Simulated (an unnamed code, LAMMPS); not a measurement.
# A ladder of settings on liquid 52SiO2-48Li2O (mol %) at 2550 K (69 atoms), part 2 of 3

One fixed geometry of liquid 52SiO2-48Li2O (mol %) at 2550 K (69 atoms) is solved on a ladder of settings. A setting counts as converged where the r.m.s. difference of forces stays under 1 % of the r.m.s. force.

unnamed code; Kohn-Sham DFT, PBE, PAW (set soft_2), plane waves.

The cell: 12 Si, 22 Li and 35 O. The network of bonds at the start is that of the classical potential that made the cell. Only the Γ point is sampled, in a cell whose shortest periodic width is 9 Å.

So far. Step 4 (Support functions high): The refusal is over memory: the job needs 11.58 GiB where 8.00 GiB were allowed.

**5. Support functions low**

The cell is solved in localised support functions.

This step: Kohn-Sham DFT, PBE, PAW (set soft_2), localised support functions (low) (unnamed code).

input.yaml

```yaml
crystal:
  lattice:
    - [9.0778, 0.0, 0.0]
    - [0.0, 9.0778, 0.0]
    - [0.0, 0.0, 9.0778]
  atoms:
    [... the 69 atom lines of step 3 ...]
kpoints:
  mp_grid: { grid: [1, 1, 1] }
hamiltonian:
  xc: pbe
scf:
  occupations: { method: gaussian, width: 0.05 }
  eigensolver: { kind: { support_functions: { accuracy: low } } }
  max_iter: 150
output:
  forces: true
  stress: true
  populations: true
  dos:
    method: { smearing: { sigma: 0.1 } }
    de: 0.1
    projected: { site_lists: { Li: [Li], O: [O], Si: [Si] } }
  eigenvalues: true
```

The run is started by

```console
$ dft run input.yaml --threads 4 --pin off --max-ram 8192MiB --backend cpu --events-out ev --progress --plain --runs-dir out
```

Numbers of over 12 decimals in the logs are rounded to 6 here.

Log:

```text
[...]
Crystal: 69 atoms, lattice volume = 748.069 Å³
Basis set: ecut = 420 eV, 14771 PW (Γ), exchange–correlation on 144×144×144 points (8 copies of the dense FFT grid, shifted against one another)
Bands: 195, of which v1, the nominal top of the filled ones, is band 162 counted from 1 (161 counted from 0)
Symmetry: 1 space group operations
k-points: 1
[...]
SCF iter   1: F=—  HF=-32042.758470 eV  |F-HF|=—  |Δ(HF+E_count)|=         —  Δρ=1.08e-1  dr2=1.00e2  ethr=1.00e-1
[...]
SCF iter  12: F=—  HF=-32041.055221 eV  |F-HF|=—  |Δ(HF+E_count)|=   8.12e-4  Δρ=4.01e-5  dr2=2.03e-5  ethr=1.85e-8  κ⁻¹=4.6e-5(r=7)
SCF iter  13: F=-32041.055857 eV  HF=-32041.055858 eV  |F-HF|=1.05e-6  |Δ(HF+E_count)|=   6.37e-4  Δρ=1.70e-5  dr2=3.79e-6  ethr=6.27e-9
SCF 1 converged in 13 iterations: F = -32041.063226 eV  dr2 = 3.79e-6
[...]
output.dos: on the support functions the solved levels are converged up to 5.347 eV from the Fermi level, so that the curves end at 4.777 eV, below the run's highest bands: a larger scf.n_extra_bands or scf.max_iter (beside forces or a stress its default or more) can extend them
SCF converged after 13 iterations
Stability not checked: this state was not tested for a lower state beside it, because the mixer in use, unlike msr1, does not test its closes by its own steps (another_mixer; see scf.mixing.algorithm and scf.lower_state_search)
Free energy (F): -32041.063226 eV
[...]
Internal energy: -32041.063226 eV  (E = F + TS)
E sigma→0 (E₀):  -32041.063226 eV
Fermi energy:    5.565248 eV
[...]
Σ components = -32041.063226   (vs F -32041.063226, Δ=0.00e0)
--- Forces (eV/Å), atoms counted from 1 ---
  atom   1  Si    11.07337504     1.43498571    -1.71906576
  atom   2  Si     1.77477699    -1.28320387     0.35703809
  atom   3  Si    -2.93046452     0.49274686    -1.81409139
  atom   4  Si     9.09702913     2.59510368     9.06788453
[...]
atom  69  O     -1.26703172    -0.67048003    -0.07523473
  max |Σ_I F_I| component: 2.53e-3 eV/Å
--- Stress (GPa, compression-positive) ---
        9.968055      -1.820783       2.369477
       -1.820775      13.597554       2.701072
        2.369473       2.701071      13.913319
  P = ⅓ Tr σ = 12.4930 GPa (124.930 kbar)
--- Band table (eV) ---
[...]
--- Löwdin populations: 69 sites ---
  site symbol       q [e]
     0     Si      2.4646
     1     Si      2.3705
     2     Si      2.3103
[...]
68      O      7.0662
  spilling = 0.013045 (of n_electrons = 324.000000)
[...]
```

The job ended after 2.7 min (4 threads of Arm Neoverse N1, shared host; peak memory 2.2 GiB; 11 min of CPU time).

The program notes that the band table was not solved further than the SCF left it and it switched symmetry off.

Keys that differ from the reference: support_functions.accuracy = "low" and scf.max_iter = 150.

Forces differ from the reference by 0.80 meV/Å r.m.s., 0.025 % of their size, well within a tolerance of 1 %; the energy by -3.5 meV/atom. It took 2.7 min and 13 cycles; the reference's time can't be set against it, since the two runs asked for unlike analyses.

**6. Functional HSE06**

HSE06 mixes in a quarter of exact exchange at short range, which counters self-interaction, at a higher cost.

This step: Kohn-Sham DFT, HSE06, PAW (set soft_2), plane waves (unnamed code).

input.yaml, the sections that differ from step 5:

```yaml
hamiltonian:
  xc: hse06
scf:
  occupations: { method: gaussian, width: 0.05 }
output:
  forces: true
  stress: true
  populations: true
  dos:
    method: { smearing: { sigma: 0.08 } }
    de: 0.1
    projected: { site_lists: { Li: [Li], O: [O], Si: [Si] } }
  eigenvalues: true
# crystal, kpoints: as in step 5
```

Log:

```text
Warning: output.stress: scf.convergence.dr2_threshold = 1e-7 eV (the SCF's general default) is looser than the 1.6e-9 eV advised for a printed stress (1e-10 eV for each atom of the cell: 69, of which 16 are counted). What an SCF threshold leaves in a stress goes as its square root, and in the free energy as the threshold itself, and one threshold admits the most on a small cell: [...]
Warning: output.stress: scf.exx.energy_threshold = 1e-6 eV is looser than the 1.6e-7 eV advised for a stress under a hybrid functional (1e-8 eV for each atom of the cell: 69, of which 16 are counted). Every SCF of the exchange loop can meet its threshold on dr2 while the loop round them stops early: [...]
exact exchange: scf.exx.singularity resolves to wigner_seitz, which cuts the screened interaction at the faces of the exchange supercell's Wigner-Seitz cell, so that each pair interacts once, at the shortest of its separations (the periodic images that this leaves out come, [...]
[...]
Crystal: 69 atoms, lattice volume = 748.069 Å³
Basis set: ecut = 420 eV, 14771 PW (Γ), exchange–correlation on 128×128×128 points (8 copies of the dense FFT grid, shifted against one another)
Bands: 231, of which v1, the nominal top of the filled ones, is band 162 counted from 1 (161 counted from 0)
Symmetry: 1 space group operations
[...]
k-points: 1
[...]
SCF iter   1: F=—  HF=-32040.816727 eV  |F-HF|=—  |Δ(HF+E_count)|=         —  Δρ=4.09e-3  dr2=2.25e-1  ethr=1.77e-3  ⟨swp⟩=18.0  Hψ=1281  notcnv=0
[...]
SCF iter   4: F=—  HF=-32040.765681 eV  |F-HF|=—  |Δ(HF+E_count)|=   2.43e-3  Δρ=6.53e-4  dr2=2.60e-3  ethr=2.32e-6  ⟨swp⟩=4.0  Hψ=457  notcnv=0
SCF iter   5: F=-32040.765824 eV  HF=-32040.765776 eV  |F-HF|=4.77e-5  |Δ(HF+E_count)|=   9.48e-5  Δρ=1.82e-4  dr2=1.62e-4  ethr=8.03e-7  ⟨swp⟩=4.0  Hψ=430  notcnv=0
SCF 1 stopped early in 5 iterations: F = -32040.765824 eV  dr2 = 1.62e-4
[...]
Exchange kernel: α = 0.2500, screened, ω = 0.2079 Å⁻¹, Wigner–Seitz truncation, v(0) = 854.8204 eV·Å³, q-mesh 1×1×1, nearest image of the exchange supercell L = 9.08 Å, pair-density grid 45×45×45, without the augmentation charges, whose exchange is taken in its separable form (sized by the pseudopotential files, [...]
Frozen-core exchange: fock
SCF iter   1: F=—  HF=-32043.842261 eV  |F-HF|=—  |Δ(HF+E_count)|=         —  Δρ=7.12e-3  dr2=4.06e-1  ethr=5.00e-7  ⟨swp⟩=14.0  Hψ=1301  notcnv=0
[...]
SCF iter   6: F=—  HF=-32043.813573 eV  |F-HF|=—  |Δ(HF+E_count)|=   4.32e-4  Δρ=2.14e-4  dr2=3.98e-4  ethr=3.95e-7  ⟨swp⟩=4.0  Hψ=499  notcnv=0
SCF iter   7: F=-32043.813476 eV  HF=-32043.813481 eV  |F-HF|=4.99e-6  |Δ(HF+E_count)|=   9.15e-5  Δρ=3.53e-5  dr2=7.89e-6  ethr=9.89e-8  ⟨swp⟩=4.0  Hψ=483  notcnv=0
SCF 2 stopped early in 7 iterations: F = -32043.813476 eV  dr2 = 7.89e-6
  Residual-converged pass: ⟨swp⟩=4.0  Hψ=663  notcnv=0  max |occ|·‖R‖ = 5.1e-6 eV (tolerance 6.7e-6 eV)  dr2=7.43e-6  dr2_onsite=4.45e-7  max |Δocc| = 0.0e0
hybrid outer 1: dexx = +1.183e-1 eV, tail = 1.02e-4 eV
[...]
Frozen-core exchange: fock
SCF iter   1: F=—  HF=-32043.812946 eV  |F-HF|=—  |Δ(HF+E_count)|=         —  Δρ=3.10e-5  dr2=4.76e-6  ethr=1.57e-7  ⟨swp⟩=9.0  Hψ=706  notcnv=0
[...]
SCF iter   4: F=-32043.812946 eV  HF=-32043.812946 eV  |F-HF|=2.12e-9  |Δ(HF+E_count)|=   2.81e-8  Δρ=1.14e-6  dr2=6.74e-9  ethr=7.71e-11  ⟨swp⟩=3.0  Hψ=465  notcnv=0
SCF 3 converged in 4 iterations: F = -32043.812946 eV  dr2 = 6.74e-9
[...]
hybrid outer 2: dexx = +1.075e-6 eV, tail = 2.59e-8 eV, Δε = 1.24e-3 eV (about 2.12e-5 eV left of the loop's levels), ΔF = 4.55e-3 eV/Å (tail 3.35e-4)
hybrid SCF converged: 2 outer / 11 inner (+5 warm-up), last move |dexx| = 1.08e-6 eV, tail = 2.59e-8 eV
[...]
Free energy (F): -32043.812946 eV
Frozen-core exchange: fock
[...]
Internal energy: -32043.812946 eV  (E = F + TS)
E sigma→0 (E₀):  -32043.812946 eV
Fermi energy:    5.139720 eV
[...]
Σ components = -32043.812946   (vs F -32043.812946, Δ=0.00e0)
--- Forces (eV/Å), atoms counted from 1 ---
  atom   1  Si    11.34810019     1.38126889    -1.44114223
  atom   2  Si     1.61184910    -1.16998715     0.47116273
  atom   3  Si    -2.78798754     0.21942231    -2.00689678
  atom   4  Si     9.19832640     2.44272954     9.39015775
[...]
atom  69  O     -1.57860537    -0.95317901     0.06948245
  max |Σ_I F_I| component: 1.74e-4 eV/Å
--- Stress (GPa, compression-positive) ---
        5.669256      -1.935563       2.131843
       -1.935558       9.614638       2.728247
        2.131844       2.728247       9.371279
  P = ⅓ Tr σ = 8.2184 GPa (82.184 kbar)
--- Band table (eV) ---
[...]
--- Löwdin populations: 69 sites ---
  site symbol       q [e]
     0     Si      2.3993
     1     Si      2.3051
     2     Si      2.2436
[...]
68      O      7.0997
  spilling = 0.012911 (of n_electrons = 324.000000)
```

Elapsed: 2.4 min, on 4 threads; peak memory 1.8 GiB; 8.6 min of CPU time.

The program notes that the exchange threshold is loose for the stress and the SCF threshold is loose for the stress.

Forces differ from the reference by 217 meV/Å r.m.s., 6.7 % of their size; the pressure by -4.3 GPa and the gap by +1.4 eV. It took 2.4 min and 16 cycles; the reference's time can't be set against it, since the two runs asked for unlike analyses.

The run gave:

- free energy: -32043.8129 eV
- free energy per atom: -464.4031 eV/atom
- SCF cycles: 16
- pressure: 8.218 GPa
- r.m.s. force component: 3.202 eV/Å
- longest force: 16.74 eV/Å
- Fermi energy: 5.14 eV
- gap (highest filled to lowest empty level): 3.138 eV
- spilling of the projection: 0.01291

Length of the force by element:

```csv
element,coordination,atoms,mean length of the force (eV/Å),spread,least,most
Li,all,22,1.75,1.03,0.144,4.50
O,all,35,4.54,3.26,0.908,15.5
Si,all,12,7.57,4.58,2.05,16.7
```

Löwdin charges by element (they lack the spilled electrons, 0.061 e an atom on average):

```csv
element,coordination,atoms,mean charge (e),spread,least,most
Li,all,22,0.792,0.0165,0.762,0.825
O,all,35,-0.954,0.0888,-1.10,-0.808
Si,all,12,1.68,0.0585,1.57,1.76
```

Density of states as counts of states in windows of 1 eV (from the Fermi level), total and the larger projections:

```csv
from (eV),to (eV),total,O p,Si p,Li s
-18,-14,0.0,0.0,0.0,0.0
-14,-13,2.0,1.4,0.1,0.0
-13,-12,4.0,2.7,0.3,0.0
-12,-11,6.0,4.4,0.7,0.0
-11,-10,5.7,4.3,0.8,0.1
-10,-9,10.3,7.8,1.3,0.1
-9,-8,17.0,13.6,1.7,0.4
-8,-7,21.6,18.0,1.5,0.5
-7,-6,33.4,29.0,2.0,0.7
-6,-5,29.6,26.6,1.1,0.7
-5,-4,31.6,29.3,0.7,0.6
-4,-3,24.6,23.2,0.4,0.3
-3,-2,18.2,17.4,0.2,0.2
-2,-1,6.0,5.7,0.1,0.0
-1,1,0.0,0.0,0.0,0.0
1,2,2.0,0.2,0.1,1.1
2,3,2.0,0.2,0.1,1.2
3,4,8.0,0.9,1.2,2.7
4,5,10.1,1.1,1.6,3.2
```

The curve was stored every 0.100 eV, coarse against its broadening of 0.08 eV, so these counts are rough.

Between -26 and -18 eV lie 70 more states.

The stored curve holds about 280 of the 324 electrons; the rest, give or take the few that broadening carries across the Fermi level, lie in deeper levels below its range.

The levels nearest the highest filled one (over half full), pooled over k-points and spins:

```csv
level less the highest filled one (eV),occupation
-0.834,2
-0.751,2
-0.572,2
-0.261,2
-0.205,2
0,2
3.14,0
4.04,0
4.98,0
5.09,0
5.38,0
5.48,0
```

**7. Spin polarised**

Spin is switched on, but no starting moments are typed.

This step: Kohn-Sham DFT, PBE, PAW (set soft_2), plane waves (unnamed code).

input.yaml, the sections that differ from step 6:

```yaml
hamiltonian:
  xc: pbe
output:
  forces: true
  stress: true
  populations: true
  dos:
    method: { smearing: { sigma: 0.1 } }
    de: 0.1
    projected: { site_lists: { Li: [Li], O: [O], Si: [Si] } }
  eigenvalues: true
magnetization:
  spin_polarized: true
# crystal, kpoints, scf: as in step 6
```

Log:

```text
[...]
Crystal: 69 atoms, lattice volume = 748.069 Å³
Basis set: ecut = 420 eV, 14771 PW (Γ), exchange–correlation on 128×128×128 points (8 copies of the dense FFT grid, shifted against one another)
Bands: 231, of which v1, the nominal top of the filled ones, is band 162 counted from 1 (161 counted from 0)
Symmetry: 1 space group operations
[...]
k-points: 1
[...]
SCF iter   1: F=—  HF=-32071.096543 eV  |F-HF|=—  |Δ(HF+E_count)|=         —  Δρ=5.33e-2 (↑5.33e-2 ↓5.33e-2)  dr2=9.80e1  dr2_m=0.00e0  M=0.000 μB ∫|m|=0.000 μB  β_m=0.30  ethr=3.10e-3  ⟨swp⟩=6.0  Hψ=1022  notcnv=0  defer=21
[...]
spin=Collinear: Resta preconditioning applied to the charge; magnetization (m = ρ↑ − ρ↓) channel mixes plain (no charge-response kernel on spin).
SCF iter   2: F=—  HF=-32049.316606 eV  |F-HF|=—  |Δ(HF+E_count)|=    2.18e1  Δρ=2.67e-2 (↑2.67e-2 ↓2.67e-2)  dr2=2.95e1  dr2_m=0.00e0  M=0.000 μB ∫|m|=0.000 μB  β_m=0.44  ethr=3.10e-3  ⟨swp⟩=2.0  Hψ=411  notcnv=0  defer=64
SCF iter   3: F=—  HF=-32041.590995 eV  |F-HF|=—  |Δ(HF+E_count)|=    7.73e0  Δρ=1.13e-2 (↑1.13e-2 ↓1.13e-2)  dr2=4.39e0  dr2_m=0.00e0  M=0.000 μB ∫|m|=0.000 μB  β_m=0.63  ethr=3.10e-3  ⟨swp⟩=3.0  Hψ=317  notcnv=0  defer=64
[...]
SCF iter  14: F=—  HF=-32040.822525 eV  |F-HF|=—  |Δ(HF+E_count)|=   7.11e-7  Δρ=2.86e-6 (↑2.86e-6 ↓2.86e-6)  dr2=2.25e-7  dr2_m=0.00e0  M=0.000 μB ∫|m|=0.000 μB  β_m=0.70  ethr=3.96e-10  ⟨swp⟩=2.0  Hψ=308  notcnv=0  defer=63
SCF iter  15: F=-32040.822525 eV  HF=-32040.822525 eV  |F-HF|=1.93e-8  |Δ(HF+E_count)|=   6.10e-8  Δρ=6.55e-7 (↑6.55e-7 ↓6.55e-7)  dr2=1.59e-8  dr2_m=0.00e0  M=0.000 μB ∫|m|=0.000 μB  ethr=3.09e-11  ⟨swp⟩=13.0  Hψ=1351  notcnv=0
SCF 1 converged in 15 iterations: F = -32040.822525 eV  dr2 = 1.59e-8
[...]
SCF converged after 15 iterations
Magnetization: 0.0000 μB (162.0000 up, 162.0000 down)
Absolute magnetization: 0.0000 μB (∫|ρ↑−ρ↓|)
[...]
Per-site moments (μB) at R_I (Å): [(0.0, 0.596695), (0.0, 0.618235), (0.0, 0.632828), (0.0, 0.579536), (0.0, 0.628647), (0.0, 0.654648), (0.0, 0.606638), (0.0, 0.606384), [...]
Free energy (F): -32040.822525 eV
[...]
Internal energy: -32040.822525 eV  (E = F + TS)
E sigma→0 (E₀):  -32040.822525 eV
Fermi energy:    5.565285 eV
[...]
Σ components = -32040.822525   (vs F -32040.822525, Δ=0.00e0)
--- Forces (eV/Å), atoms counted from 1 ---
  atom   1  Si    11.07396879     1.43465923    -1.71952701
  atom   2  Si     1.77477514    -1.28329768     0.35708741
  atom   3  Si    -2.93017356     0.49283767    -1.81416795
  atom   4  Si     9.09822783     2.59535378     9.06980503
[...]
atom  69  O     -1.26760713    -0.66958571    -0.07537679
  max |Σ_I F_I| component: 4.27e-5 eV/Å
--- Stress (GPa, compression-positive) ---
        9.970836      -1.821425       2.369141
       -1.821422      13.600201       2.701869
        2.369142       2.701872      13.917269
  P = ⅓ Tr σ = 12.4961 GPa (124.961 kbar)
--- Band table (eV) ---
[...]
--- Löwdin populations: 69 sites ---
  site symbol       q [e]    m [muB]
     0     Si      2.4642     0.0000
     1     Si      2.3700     0.0000
     2     Si      2.3098     0.0000
[...]
68      O      7.0667     0.0000
  spilling = 0.013008 (of n_electrons = 324.000000)
```

Wall time 18 s (4 threads); peak memory 1.2 GiB.

The program notes that spin was on with no starting moments.

Forces differ from the reference by 0.008 meV/Å r.m.s., 2.0e-4 % of their size. The run ended on the unpolarised solution; from a start without moments that doesn't show that none is preferred.

The run gave:

```yaml
free_energy: -32040.8225 eV
free_energy_per_atom: -464.3597 eV/atom
scf_cycles: 15
pressure: 12.5 GPa
r_m_s_force_component: 3.236 eV/Å
longest_force: 16.82 eV/Å
fermi_energy: 5.565 eV
spacing_of_highest_filled_and_lowest_empty_level: 1.697 eV
spilling_of_the_projection: 0.01301
```

Length of the force by element:

```csv
element,coordination,atoms,mean length of the force (eV/Å),spread,least,most
Li,all,22,1.70,1.01,0.150,4.41
O,all,35,4.67,3.38,1.06,15.6
Si,all,12,7.48,4.56,2.22,16.8
```

Löwdin charges by element (they lack the spilled electrons, 0.061 e an atom on average):

```csv
element,coordination,atoms,mean charge (e),spread,least,most
Li,all,22,0.779,0.0166,0.750,0.813
O,all,35,-0.922,0.0873,-1.07,-0.779
Si,all,12,1.61,0.0573,1.50,1.69
```

Density of states as counts of states in windows of 1 eV (from the Fermi level), total and the larger projections:

```csv
from (eV),to (eV),total up,total down,O p,Si p,Li s
-10,-9,2.7,2.7,3.9,0.8,0.0
-9,-8,5.1,5.1,7.7,1.4,0.2
-8,-7,8.3,8.3,13.0,1.7,0.4
-7,-6,11.7,11.7,19.3,1.8,0.6
-6,-5,17.3,17.3,29.8,2.1,0.8
-5,-4,16.8,16.8,30.1,1.2,0.8
-4,-3,15.2,15.2,28.1,0.7,0.5
-3,-2,14.2,14.2,26.8,0.5,0.3
-2,-1,7.1,7.1,13.5,0.2,0.1
-1,0,1.2,1.2,2.2,0.0,0.0
0,1,1.0,1.0,0.2,0.1,1.1
1,2,1.0,1.0,0.2,0.1,1.2
2,3,3.5,3.5,0.9,1.1,2.2
3,4,5.3,5.3,1.4,1.7,3.3
4,5,6.4,6.4,1.6,2.8,2.9
```

Between -26 and -10 eV lie 81 more states.

The stored curve holds about 280 of the 324 electrons; the rest, give or take the few that broadening carries across the Fermi level, lie in deeper levels below its range.

The levels nearest the highest filled one (over half full), pooled over k-points and spins:

```csv
level less the highest filled one (eV),occupation
-0.300,1
-0.300,1
-0.181,1
-0.181,1
0,1
0,1
1.70,0
1.70,0
2.56,0
2.56,0
3.41,0
3.41,0
```

**8. Functional r2SCAN (500 eV)**

The meta-GGA r2SCAN uses the kinetic energy density as well as the density and its gradient. Besides, the cutoff goes from 420 to 500 eV.

This step: Kohn-Sham DFT, r2SCAN, PAW (set soft_2), plane waves (unnamed code).

input.yaml, the sections that differ from step 7:

```yaml
hamiltonian:
  xc: r2scan
output:
  forces: true
  stress: true
  populations: true
  dos:
    method: { smearing: { sigma: 0.15 } }
    de: 0.1
    projected: { site_lists: { Li: [Li], O: [O], Si: [Si] } }
  eigenvalues: true
# crystal, kpoints, scf: as in step 7
# magnetization: removed
```

Log:

```text
[...]
Crystal: 69 atoms, lattice volume = 748.069 Å³
Basis set: ecut = 500 eV, 18949 PW (Γ), exchange–correlation on 288×288×288 points (64 copies of the dense FFT grid, shifted against one another)
Bands: 231, of which v1, the nominal top of the filled ones, is band 162 counted from 1 (161 counted from 0)
Symmetry: 1 space group operations
[...]
k-points: 1
[...]
SCF iter   1: F=—  HF=-32136.588198 eV  |F-HF|=—  |Δ(HF+E_count)|=         —  Δρ=9.04e-3  dr2=8.47e-1  dr2_τ=4.54e0  ethr=1.77e-3  ⟨swp⟩=6.0  Hψ=1022  notcnv=0  defer=37
[...]
SCF iter   9: F=—  HF=-32138.241794 eV  |F-HF|=—  |Δ(HF+E_count)|=   2.45e-7  Δρ=5.03e-6  dr2=1.79e-7  dr2_τ=2.17e-8  ethr=3.79e-10  ⟨swp⟩=2.0  Hψ=302  notcnv=0  defer=63
SCF iter  10: F=-32138.241794 eV  HF=-32138.241794 eV  |F-HF|=2.33e-10  |Δ(HF+E_count)|=   1.14e-8  Δρ=1.87e-6  dr2=2.81e-8  dr2_τ=3.02e-9  ethr=3.09e-11  ⟨swp⟩=14.0  Hψ=1416  notcnv=0
SCF 1 converged in 10 iterations: F = -32138.241794 eV  dr2 = 2.81e-8
[...]
SCF converged after 10 iterations
Free energy (F): -32138.241794 eV
[...]
Internal energy: -32138.241794 eV  (E = F + TS)
E sigma→0 (E₀):  -32138.241794 eV
Fermi energy:    5.415765 eV
[...]
Σ components = -32138.241794   (vs F -32138.241794, Δ=0.00e0)
--- Forces (eV/Å), atoms counted from 1 ---
  atom   1  Si    11.27298809     1.37194076    -1.49683729
  atom   2  Si     1.63197464    -1.19156375     0.45444064
  atom   3  Si    -2.80688164     0.23477017    -1.99022040
  atom   4  Si     9.11506622     2.48628355     9.28735947
[...]
atom  69  O     -1.53944398    -0.93149766     0.04448373
  max |Σ_I F_I| component: 1.19e-4 eV/Å
--- Stress (GPa, compression-positive) ---
        5.876455      -1.931612       2.182897
       -1.931614       9.801301       2.733629
        2.182899       2.733628       9.694898
  P = ⅓ Tr σ = 8.4576 GPa (84.576 kbar)
--- Band table (eV) ---
[...]
--- Löwdin populations: 69 sites ---
  site symbol       q [e]
     0     Si      2.3957
     1     Si      2.3014
     2     Si      2.2399
[...]
68      O      7.0957
  spilling = 0.012776 (of n_electrons = 324.000000)
```

Run time: 40 s. Hardware: 4 threads; peak memory 2.1 GiB; 2.6 min of CPU time.

Forces differ from the reference by 179 meV/Å r.m.s., 5.5 % of their size; the pressure by -4.0 GPa and the gap by +0.38 eV. It took 40 s and 10 cycles; the reference's time can't be set against it, since the two runs asked for unlike analyses.

(Part 2 of 3 ends here.)

[Logs are printed without paths, hosts, clocks, repeated set-up lines and the standing remarks that a program may print on its own settings, such as how far it seeks lower states.]

[Hosts, paths, dates, database ids (printed as entryN), source tags and the programs' standing remarks are cut or masked in the printed files.]
